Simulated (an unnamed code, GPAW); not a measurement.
# How Cu2TeSe (model structure) absorbs and reflects light

Aim: the dielectric function of Cu2TeSe (model structure), and the optical constants that follow from it. The cell was made here by substitution or stacking, whether or not such a phase is known. It was built so: 1 of the 2 Te atoms of the cell replaced by Se in the Pmmn structure of CuTe. The cell is first relaxed with the unnamed code.

Main program and level: GPAW 26.7.0; DFT, LDA, plane-wave PAW (GPAW data sets), scalar-relativistic, RPA, optical limit.

### 1. Set-up

The structure is orthorhombic, space group Pmm2 (No. 25). The conventional cell has a = 3.060 Å, b = 3.969 Å, c = 6.747 Å, α = 90.00°, β = 90.00°, γ = 90.00°. Nearest to Te lie 4 Cu at 2.53 to 2.68 Å and 2 Te at 3.06 Å. Se has 4 Cu at 2.53 to 2.68 Å nearest. Cu has 2 Se at 2.53 Å and 4 Cu at 2.59 Å and 2 Te at 2.68 Å nearest. Cu has 2 Te at 2.53 Å and 4 Cu at 2.59 Å and 2 Se at 2.68 Å nearest. 1 of the 2 Te atoms of the cell replaced by Se in the Pmmn structure of CuTe. Farther neighbours and most contacts between anions are not listed.

As a file:

```cif
data_structure
_symmetry_space_group_name_H-M 'Pmm2'
_symmetry_Int_Tables_number 25
_cell_length_a 3.0604
_cell_length_b 3.9692
_cell_length_c 6.7473
_cell_angle_alpha 90.000
_cell_angle_beta 90.000
_cell_angle_gamma 90.000
_cell_volume 81.96
loop_
_atom_site_label
_atom_site_type_symbol
_atom_site_symmetry_multiplicity
_atom_site_Wyckoff_symbol
_atom_site_fract_x
_atom_site_fract_y
_atom_site_fract_z
_atom_site_occupancy
Te1 Te 1 a 0.00000 0.00000 0.22130 1
Se1 Se 1 d 0.50000 0.50000 0.77870 1
Cu1 Cu 1 c 0.50000 0.00000 0.54730 1
Cu2 Cu 1 b 0.00000 0.50000 0.45270 1
```

### 2. Relaxation

Spectra hang on bond lengths, so the cell is first brought to its minimum.

This step: DFT, LDA, plane-wave PAW, default files, scalar-relativistic, relaxation (unnamed code).

input.yaml reads:

```yaml
crystal:
  lattice:
    - [3.06035, 0.0, 0.0]
    - [0.0, 3.96924, 0.0]
    - [0.0, 0.0, 6.74732]
  atoms:
    - { symbol: Te, position: [0.0, 0.0, 0.2213] }
    - { symbol: Se, position: [0.5, 0.5, 0.7787] }
    - { symbol: Cu, position: [0.5, 0.0, 0.5473] }
    - { symbol: Cu, position: [0.0, 0.5, 0.4527] }
kpoints:
  mp_grid: { grid: [7, 6, 4] }
scf:
  occupations: { method: fermi_dirac, width: 0.05 }
hamiltonian:
  xc: lda
output:
  forces: true
  stress: true
  write_density: true
  write_potential: true
  elf: true
  volumetric_format: npy
relax:
  f_tol: 0.02
  max_steps: 50
  cell: {}
```

Started as:

```sh
$ dft run input.yaml --threads 1 --pin off --max-ram 4096MiB --backend cpu --events-out ev --progress --plain --runs-dir out
```

Numbers of over 12 decimals in the logs are rounded to 6 here.

Output:

```text
Engine: dft, x86_64-unknown-linux-gnu
Pseudopotentials: kind: paw
Pseudopotential: Te, paw, valence charge 16, recommended cutoff 420 eV (normal), Te.paw
Pseudopotential: Se, paw, valence charge 16, recommended cutoff 420 eV (normal), Se.paw
Pseudopotential: Cu, paw, valence charge 19, recommended cutoff 420 eV (normal), Cu.paw
Functional definition: SPW92
  exchange = slater_x
  correlation = pw_c
Crystal: 4 atoms, lattice volume = 81.961 Å³
Basis set: ecut = 420 eV, 1601 PW (Γ)
Bands: 42, of which v1, the nominal top of the filled ones, is band 35 counted from 1 (34 counted from 0)
Symmetry: 4 space group operations
Space group: Pmm2 (ITA 25), of the structure as read, at distance tolerance 4.3e-5 Å
k-points: 48 of 168 (time reversal used)
Non-local potential: Te, projectors of the file, l = 0: 2, l = 1: 2, l = 2: 2, l = 3: 2
Non-local potential: Se, projectors of the file, l = 0: 2, l = 1: 2, l = 2: 3, l = 3: 1
Non-local potential: Cu, projectors of the file, l = 0: 3, l = 1: 2, l = 2: 3, l = 3: 1
PAW form: soft (Blöchl's): semilocal exchange-correlation on the pseudo side does not see the compensation charge
PAW frozen core: Te, regenerated for the run's functional, and the local potential with it (the file was generated under x = pbe(κ = 0.804, μ = 0.219515), c = pbe(β = 0.066725))
PAW frozen core: Se, regenerated for the run's functional, and the local potential with it (the file was generated under x = pbe(κ = 0.804, μ = 0.219515), c = pbe(β = 0.066725))
PAW frozen core: Cu, regenerated for the run's functional, and the local potential with it (the file was generated under x = pbe(κ = 0.804, μ = 0.219515), c = pbe(β = 0.066725))
PAW one-centre angular grid: Te, 590 points (default); XC on 64 Gauss nodes
PAW one-centre angular grid: Se, 590 points (default); XC on 64 Gauss nodes
PAW one-centre angular grid: Cu, 590 points (default); XC on 64 Gauss nodes
Initial density: superposition of atomic densities (neutral atoms: chi_scale 0, normalization atom), corrected by the library's trained network
Initial wavefunctions: pseudopotential atomic-orbital guess
Functional: x = slater, c = lda
SCF iter   1: F=—  HF=-25321.891537 eV  |F-HF|=—  |Δ(HF+E_count)|=         —  Δρ=1.44e-2  dr2=8.88e-2  ethr=1.77e-3  ⟨swp⟩=6.8  Hψ=8024  notcnv=0  defer=5
preconditioner: auto → LDOS  [metal: Δε(μ)=0.020 eV  Ē_g=8.914 eV  σ=0.050 eV  W_gap=0.10  n_scr=24 (ndim 8)  ℏωp=23.9 eV  f_vac=0.096  D(μ)=2.58/eV (n_scr^D=16)  β→1.0]
SCF iter   2: F=—  HF=-25321.937575 eV  |F-HF|=—  |Δ(HF+E_count)|=   4.60e-2  Δρ=2.04e-2  dr2=1.96e-1  ethr=1.27e-4  ⟨swp⟩=2.6  Hψ=4372  notcnv=0  defer=96
SCF iter   3: F=—  HF=-25321.876879 eV  |F-HF|=—  |Δ(HF+E_count)|=   6.07e-2  Δρ=6.90e-3  dr2=2.34e-2  ethr=1.27e-4  ⟨swp⟩=2.4  Hψ=3880  notcnv=0  defer=96
SCF iter   4: F=—  HF=-25321.872525 eV  |F-HF|=—  |Δ(HF+E_count)|=   4.35e-3  Δρ=2.92e-3  dr2=4.57e-3  ethr=3.34e-5  ⟨swp⟩=2.2  Hψ=2997  notcnv=0  defer=96
SCF iter   5: F=—  HF=-25321.871720 eV  |F-HF|=—  |Δ(HF+E_count)|=   8.05e-4  Δρ=8.03e-4  dr2=4.31e-4  ethr=6.53e-6  ⟨swp⟩=2.0  Hψ=2398  notcnv=0  defer=96
SCF iter   6: F=—  HF=-25321.871641 eV  |F-HF|=—  |Δ(HF+E_count)|=   7.94e-5  Δρ=1.34e-4  dr2=1.31e-5  ethr=6.16e-7  ⟨swp⟩=2.0  Hψ=2486  notcnv=0  defer=96
SCF iter   7: F=—  HF=-25321.871639 eV  |F-HF|=—  |Δ(HF+E_count)|=   1.95e-6  Δρ=3.21e-5  dr2=5.74e-7  ethr=1.87e-8  ⟨swp⟩=2.0  Hψ=2644  notcnv=0  defer=96
SCF iter   8: F=—  HF=-25321.871639 eV  |F-HF|=—  |Δ(HF+E_count)|=   7.47e-8  Δρ=1.67e-5  dr2=1.83e-7  ethr=1.43e-10  ⟨swp⟩=8.7  Hψ=13773  notcnv=0
SCF iter   9: F=-25321.871639 eV  HF=-25321.871639 eV  |F-HF|=3.58e-8  |Δ(HF+E_count)|=   2.14e-8  Δρ=7.19e-6  dr2=3.92e-8  ethr=1.43e-10  ⟨swp⟩=8.0  Hψ=11998  notcnv=0
SCF 1 converged in 9 iterations: F = -25321.871639 eV  dr2 = 3.92e-8
  greatest PAW one-centre occupation: 1.000 electrons in one spin orbital (limit 2), on the Cu atom at site 2 (counted from 0), in its partial waves of l = 0
relax step   1: F+E_penalty+E_count = -25321.87163898 eV  Δ(F+E_penalty+E_count) = +0.000e0 eV  max|allowed force component| = 1.225e0 eV/Å  Δτ_max = 0.0000 Å  P = -4.899 GPa  Ω = 81.961 Å³  (9 SCF iters, dr2 threshold 1.00e-7 eV, accepted)
Crystal: 4 atoms, lattice volume = 75.433 Å³
Basis set: ecut = 420 eV, 1457 PW (Γ)
Initial density: handed on by an earlier stage of this run
Initial wavefunctions: those handed on with the density
iter 1 solved again at ethr=1.11e-4 eV; its pass at ethr=3.10e-3 eV (dr2=7.74e-2 eV) is discarded
SCF iter   1: F=—  HF=-25322.074606 eV  |F-HF|=—  |Δ(HF+E_count)|=         —  Δρ=1.08e-2  dr2=7.83e-2  ethr=1.11e-4  ⟨swp⟩=2.1  Hψ=10425  notcnv=0
preconditioner: auto → LDOS  [metal: Δε(μ)=0.019 eV  Ē_g=9.322 eV  σ=0.050 eV  W_gap=0.09  n_scr=24 (ndim 8)  ℏωp=24.9 eV  f_vac=0.051  D(μ)=2.22/eV (n_scr^D=12)  β→1.0]
SCF iter   2: F=—  HF=-25322.101840 eV  |F-HF|=—  |Δ(HF+E_count)|=   2.72e-2  Δρ=1.70e-2  dr2=1.52e-1  ethr=1.11e-4  ⟨swp⟩=3.1  Hψ=4326  notcnv=0  recentre
SCF iter   3: F=—  HF=-25322.058699 eV  |F-HF|=—  |Δ(HF+E_count)|=   4.31e-2  Δρ=4.89e-3  dr2=1.41e-2  ethr=1.11e-4  ⟨swp⟩=2.7  Hψ=4279  notcnv=0  defer=97
SCF iter   4: F=—  HF=-25322.055807 eV  |F-HF|=—  |Δ(HF+E_count)|=   2.89e-3  Δρ=6.95e-4  dr2=8.01e-4  ethr=2.02e-5  ⟨swp⟩=2.0  Hψ=2740  notcnv=0  defer=97
SCF iter   5: F=—  HF=-25322.055661 eV  |F-HF|=—  |Δ(HF+E_count)|=   1.45e-4  Δρ=2.73e-4  dr2=6.97e-5  ethr=1.14e-6  ⟨swp⟩=2.0  Hψ=2794  notcnv=0  defer=97
SCF iter   6: F=—  HF=-25322.055647 eV  |F-HF|=—  |Δ(HF+E_count)|=   1.41e-5  Δρ=1.79e-4  dr2=2.51e-5  ethr=9.95e-8  ⟨swp⟩=2.0  Hψ=2946  notcnv=0  defer=97
SCF iter   7: F=—  HF=-25322.055643 eV  |F-HF|=—  |Δ(HF+E_count)|=   3.74e-6  Δρ=4.88e-5  dr2=2.08e-6  ethr=3.59e-8  ⟨swp⟩=2.4  Hψ=2781  notcnv=0  defer=97
SCF iter   8: F=-25322.055643 eV  HF=-25322.055643 eV  |F-HF|=4.55e-8  |Δ(HF+E_count)|=   3.33e-7  Δρ=9.22e-6  dr2=4.57e-8  ethr=5.71e-10  ⟨swp⟩=9.0  Hψ=16598  notcnv=0
SCF 2 converged in 8 iterations: F = -25322.055643 eV  dr2 = 4.57e-8
relax step   2: F+E_penalty+E_count = -25322.05564303 eV  Δ(F+E_penalty+E_count) = -1.840e-1 eV  max|allowed force component| = 4.405e-1 eV/Å  Δτ_max = 0.0756 Å  P = +0.064 GPa  Ω = 75.433 Å³  energy of the carried Pulay correction = +2.345e-3 eV  (8 SCF iters, dr2 threshold 4.00e-7 eV, accepted)
Crystal: 4 atoms, lattice volume = 74.861 Å³
Basis set: ecut = 420 eV, 1463 PW (Γ)
iter 1 solved again at ethr=4.88e-5 eV; its pass at ethr=3.10e-3 eV (dr2=3.42e-2 eV) is discarded
[...]
SCF iter   5: F=—  HF=-25322.101722 eV  |F-HF|=—  |Δ(HF+E_count)|=   1.15e-4  Δρ=3.23e-4  dr2=6.47e-5  ethr=6.78e-7  ⟨swp⟩=2.0  Hψ=3068  notcnv=0
SCF iter   6: F=—  HF=-25322.101693 eV  |F-HF|=—  |Δ(HF+E_count)|=   2.92e-5  Δρ=1.09e-4  dr2=5.97e-6  ethr=9.25e-8  ⟨swp⟩=2.0  Hψ=3035  notcnv=0
SCF iter   7: F=—  HF=-25322.101692 eV  |F-HF|=—  |Δ(HF+E_count)|=   9.39e-7  Δρ=3.28e-5  dr2=5.83e-7  ethr=8.53e-9  ⟨swp⟩=2.1  Hψ=2479  notcnv=0
SCF iter   8: F=-25322.101692 eV  HF=-25322.101692 eV  |F-HF|=6.55e-8  |Δ(HF+E_count)|=   7.06e-8  Δρ=9.67e-6  dr2=5.57e-8  ethr=5.71e-10  ⟨swp⟩=8.6  Hψ=13430  notcnv=0
SCF 3 converged in 8 iterations: F = -25322.101692 eV  dr2 = 5.57e-8
relax step   3: F+E_penalty+E_count = -25322.10169166 eV  Δ(F+E_penalty+E_count) = -4.605e-2 eV  max|allowed force component| = 7.592e-2 eV/Å  Δτ_max = 0.0506 Å  P = +0.518 GPa  Ω = 74.861 Å³  energy of the carried Pulay correction = +2.560e-3 eV  (8 SCF iters, dr2 threshold 4.00e-7 eV, accepted)
[...]
relax step   4: F+E_penalty+E_count = -25322.11010991 eV  Δ(F+E_penalty+E_count) = -8.418e-3 eV  max|allowed force component| = 1.255e-1 eV/Å  Δτ_max = 0.0502 Å  P = +0.095 GPa  Ω = 76.760 Å³  energy of the carried Pulay correction = +1.853e-3 eV  (8 SCF iters, dr2 threshold 4.00e-7 eV, accepted)
[...]
relax step   5: F+E_penalty+E_count = -25322.11298460 eV  Δ(F+E_penalty+E_count) = -2.875e-3 eV  max|allowed force component| = 8.132e-2 eV/Å  Δτ_max = 0.0134 Å  P = -0.242 GPa  Ω = 76.762 Å³  energy of the carried Pulay correction = +1.852e-3 eV  (6 SCF iters, dr2 threshold 4.00e-7 eV, accepted)
[...]
relax step   6: F+E_penalty+E_count = -25322.11507592 eV  Δ(F+E_penalty+E_count) = -2.091e-3 eV  max|allowed force component| = 3.014e-2 eV/Å  Δτ_max = 0.0223 Å  P = +0.090 GPa  Ω = 76.741 Å³  energy of the carried Pulay correction = +1.860e-3 eV  (7 SCF iters, dr2 threshold 4.00e-7 eV, accepted)
[...]
relax step   7: F+E_penalty+E_count = -25322.11534664 eV  Δ(F+E_penalty+E_count) = -2.707e-4 eV  max|allowed force component| = 1.368e-2 eV/Å  Δτ_max = 0.0151 Å  P = -0.043 GPa  Ω = 77.037 Å³  energy of the carried Pulay correction = +1.751e-3 eV  (7 SCF iters, dr2 threshold 6.20e-8 eV, accepted)
[...]
relax step   8: F+E_penalty+E_count = -25322.11537063 eV  Δ(F+E_penalty+E_count) = -2.399e-5 eV  max|allowed force component| = 1.082e-3 eV/Å  Δτ_max = 0.0013 Å  P = +0.010 GPa  Ω = 77.012 Å³  energy of the carried Pulay correction = +1.760e-3 eV  (6 SCF iters, dr2 threshold 8.57e-9 eV, accepted)
Initial wavefunctions: pseudopotential atomic-orbital guess (no wavefunctions were taken with the density)
iter 1 solved again at ethr=1.57e-7 eV; its pass at ethr=3.10e-3 eV (dr2=1.10e-4 eV) is discarded
SCF iter   1: F=—  HF=-25322.113586 eV  |F-HF|=—  |Δ(HF+E_count)|=         —  Δρ=2.77e-4  dr2=2.28e-6  ethr=1.57e-7  ⟨swp⟩=3.7  Hψ=12958  notcnv=0
preconditioner: auto → LDOS  [metal: Δε(μ)=0.042 eV  Ē_g=9.420 eV  σ=0.050 eV  W_gap=0.21  n_scr=24 (ndim 8)  ℏωp=24.7 eV  f_vac=0.061  D(μ)=2.08/eV (n_scr^D=12)  β→1.0]
SCF iter   2: F=—  HF=-25322.113631 eV  |F-HF|=—  |Δ(HF+E_count)|=   4.55e-5  Δρ=1.20e-4  dr2=6.64e-6  ethr=3.26e-9  ⟨swp⟩=2.0  Hψ=3693  notcnv=0
SCF iter   3: F=—  HF=-25322.113630 eV  |F-HF|=—  |Δ(HF+E_count)|=   1.12e-6  Δρ=5.89e-5  dr2=1.77e-6  ethr=3.26e-9  ⟨swp⟩=2.0  Hψ=3691  notcnv=0
SCF iter   4: F=—  HF=-25322.113630 eV  |F-HF|=—  |Δ(HF+E_count)|=   5.98e-7  Δρ=1.78e-5  dr2=1.79e-7  ethr=2.53e-9  ⟨swp⟩=2.0  Hψ=3522  notcnv=0
SCF iter   5: F=—  HF=-25322.113630 eV  |F-HF|=—  |Δ(HF+E_count)|=   2.67e-8  Δρ=1.23e-5  dr2=7.52e-8  ethr=2.56e-10  ⟨swp⟩=2.6  Hψ=3153  notcnv=0
SCF iter   6: F=—  HF=-25322.113630 eV  |F-HF|=—  |Δ(HF+E_count)|=   1.43e-8  Δρ=3.55e-6  dr2=5.96e-9  ethr=1.07e-10  ⟨swp⟩=2.0  Hψ=2446  notcnv=0
SCF iter   7: F=—  HF=-25322.113630 eV  |F-HF|=—  |Δ(HF+E_count)|=  8.44e-10  Δρ=7.96e-7  dr2=2.58e-10  ethr=8.52e-12  ⟨swp⟩=2.0  Hψ=2585  notcnv=0
SCF iter   8: F=-25322.113630 eV  HF=-25322.113630 eV  |F-HF|=2.18e-11  |Δ(HF+E_count)|=  5.09e-11  Δρ=1.95e-7  dr2=2.08e-11  ethr=1.00e-12  ⟨swp⟩=5.1  Hψ=10366  notcnv=0
SCF 9 converged in 8 iterations: F = -25322.113630 eV  dr2 = 2.08e-11
relax step   9: F+E_penalty+E_count = -25322.11362966 eV  Δ(F+E_penalty+E_count) = +1.741e-3 eV  max|allowed force component| = 1.334e-3 eV/Å  Δτ_max = 0.0000 Å  P = +0.010 GPa  Ω = 77.012 Å³  stress off target by 1.43e-2 GPa  SCF on the basis re-selected at this cell (its energy is not comparable with the rows above)  (8 SCF iters)
basis re-selected at this cell: Δ(F+E_penalty+E_count) = +1.741e-3 eV, ΔP = +0.000 GPa vs the last step (what re-selecting the basis moved, of the pressure what is left beyond the Pulay correction that the steps carried, after the strain that the cell walked since its last selection, with what the two solves' SCF thresholds leave and, on support functions, any second-order correction that the steps lacked; it is no measure of the basis error at this ecutwfc). The dense FFT grid was sized anew with the basis: this SCF ran on 24×27×45 points, the steps before it on 24×27×48, so part of this shift can come from that change (see relax.cell in the input reference). [rest of the remark cut]
SCF converged after 8 iterations
Free energy (F): -25322.113630 eV
Harris-Foulkes:  -25322.113630 eV  (|F-HF|=2.18e-11)
Internal energy: -25322.096713 eV  (E = F + TS)
E sigma→0 (E₀):  -25322.105171 eV
Entropy (-TS):   -0.016916 eV (-4.229 meV/atom)
Fermi energy:    11.548733 eV
--- Per-component energies (eV) ---
  E_band       = -1473.738140
  E_kinetic    = 904.054299
  E_local      = -15895.984549  (includes V_loc(G=0)·N_el)
  E_nonlocal   = -97.945116
  E_hartree    = 7567.406082
  E_xc         = -406.524898
  E_vxc        = -435.634071  (∫ρ·V_xc dr)
  E_paw        = -9528.953508  (= ΣΔE_a)
  E_vpaw       = -1083.040762  (= ΣTr[D̂ρ^β])
  E_aug_tail   = -0.000326  (compensation charges beyond the density's cutoff)
  E_ewald      = -7867.944042
  E_core_change = 3.795344  (= ΣΔE_core)
  E_smearing   = -0.016916  (= −TS)
  E_closure    = -0.000000  (closes the sum)
  Σ components = -25322.113630   (vs F -25322.113630, Δ=0.00e0)
--- Forces (eV/Å), atoms counted from 1 ---
  atom   1  Te    -0.00000000     0.00000000    -0.00133263
  atom   2  Se     0.00000000     0.00000000     0.00113918
  atom   3  Cu    -0.00000000     0.00000000     0.00011456
  atom   4  Cu     0.00000000     0.00000000     0.00008420
  max |Σ_I F_I| component: 5.31e-6 eV/Å
--- Stress (GPa, compression-positive) ---
        0.014278      -0.000000      -0.000000
       -0.000000       0.011610       0.000000
       -0.000000       0.000000       0.005551
  P = ⅓ Tr σ = 0.0105 GPa (0.105 kbar)
--- Band table (eV; the first three rows and the last of 48) ---
  k-point 0: bands = [... 31 lower, 9.7686, 10.8323, 12.1682, 12.2088, 13.4785, 14.5024, 14.8340, 16.1007, ... 3 higher]
  k-point 1: bands = [... 31 lower, 9.7686, 10.1508, 11.7701, 12.3126, 14.3160, 14.3168, 14.9955, 16.7557, ... 3 higher]
  k-point 2: bands = [... 31 lower, 9.6137, 9.7685, 11.3828, 12.4339, 14.1190, 14.8968, 15.2321, 16.6914, ... 3 higher]
  k-point 47: bands = [... 31 lower, 9.0823, 9.5484, 9.6002, 10.3115, 10.4328, 15.4465, 15.5248, 15.8829, ... 3 higher]
--- Relaxed structure (8 steps of the walk, 8 accepted, 1 SCFs on fresh bases) ---
  F+E_penalty+E_count = -25322.11362966 eV   max|allowed force component| = 1.334e-3 eV/Å   (the final SCF, on the basis selected at the relaxed cell)
  cell:  # Å, volume = 77.0119 Å³
    - [3.118144, 2.3365633846732608e-18, 0]
    - [3.0304967892497564e-18, 3.839689, 0]
    - [0, 0, 6.432286]
  atoms:
    - { symbol: Te, position: [0, 0, 0.207556] }
    - { symbol: Se, position: [0.500000, 0.500000, 0.766507] }
    - { symbol: Cu, position: [0.500000, 0, 0.553442] }
    - { symbol: Cu, position: [0, 0.500000, 0.472495] }
```

It took 1.7 min on 1 thread of AMD EPYC 7R43, shared host; peak memory 0.48 GiB.

The steps of the relaxation:

```tsv
step	energy less that of the first step (eV)	largest force component (eV/Å)	pressure (GPa)	volume (Å³)
1	0.0000	1.2253	-4.90	81.96
2	-0.1840	0.4405	0.06	75.43
3	-0.2301	0.0759	0.52	74.86
4	-0.2385	0.1255	0.09	76.76
5	-0.2413	0.0813	-0.24	76.76
6	-0.2434	0.0301	0.09	76.74
7	-0.2437	0.0137	-0.04	77.04
8	-0.2437	0.0011	0.01	77.01
9*	-0.2420	0.0013	0.01	77.01
```

Relaxation steps marked * repeat the geometry before them on a plane-wave basis chosen anew for their cell, so energy and pressure can jump there.

Forces are held to the 4 operations that the run works with; a distortion that breaks them can't arise in this run.

```tsv
conventional cell, symmetrised	before	after	change
a (Å)	3.060	3.118	+1.9 %
b (Å)	3.969	3.840	-3.3 %
c (Å)	6.747	6.432	-4.7 %
volume (Å³/atom)	20.49	19.25	-6.0 %
```

The atoms that moved most (Å, as changes of fractional coordinates times the final cell):

```tsv
atom	dx	dy	dz	length
Cu4	0.000	0.000	0.127	0.127
Te1	0.000	0.000	-0.088	0.088
Se2	0.000	0.000	-0.078	0.078
Cu3	0.000	0.000	0.040	0.040
```

The relaxed structure:

```xyz
4
Lattice="3.1181 0.0000 0.0000 0.0000 3.8397 0.0000 0.0000 0.0000 6.4323" Properties=species:S:1:pos:R:3 pbc="T T T"
Te    0.0000    0.0000    1.3351
Se    1.5591    1.9198    4.9304
Cu    1.5591    0.0000    3.5599
Cu    0.0000    1.9198    3.0392
```

The relaxation ends with a largest force component of 0.0013 eV/Å and a pressure of 0.01 GPa.

[end of part 1 of 3]

[Machine, clock and banner lines and Python warnings are left out of the logs.]

[Logs are printed without paths, hosts, clocks, repeated set-up lines and the standing remarks that a program may print on its own settings, such as how far it seeks lower states.]

[Hosts, paths, dates, database ids (printed as entryN), source tags and the programs' standing remarks are cut or masked in the printed files.]
